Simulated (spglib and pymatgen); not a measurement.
Sm2(SO4)3: a form to analyse

Sm₂(SO₄)₃: monoclinic, a = 21.2991 Å, b = 6.6267 Å, c = 6.8230 Å, α = 90.00°, β = 107.09°, γ = 90.00°.

Compute d for (-1 0 3) and (-2 3 -1) and their interplanar angle.

d(-1 0 3) = 2.232 Å, d(-2 3 -1) = 2.012 Å, angle between normals 110.2°; both lie in the zone [-9 -7 -3].

Give the spacings of the planes (2 3 -2) and (3 0 -1) and the angle between them.

d(2 3 -2) = 1.854 Å, d(3 0 -1) = 5.595 Å, angle between normals 63.0°; both lie in the zone [-3 -4 -9].

Compute d for (001) and (013) and their interplanar angle.

d(001) = 6.522 Å, d(013) = 2.066 Å, angle between normals 18.2°; both lie in the zone [-1 0 0].

Coordinates from mp-1208980 of the Materials Project (computed, not measured). By spglib and pymatgen, symprec 0.01 Å.
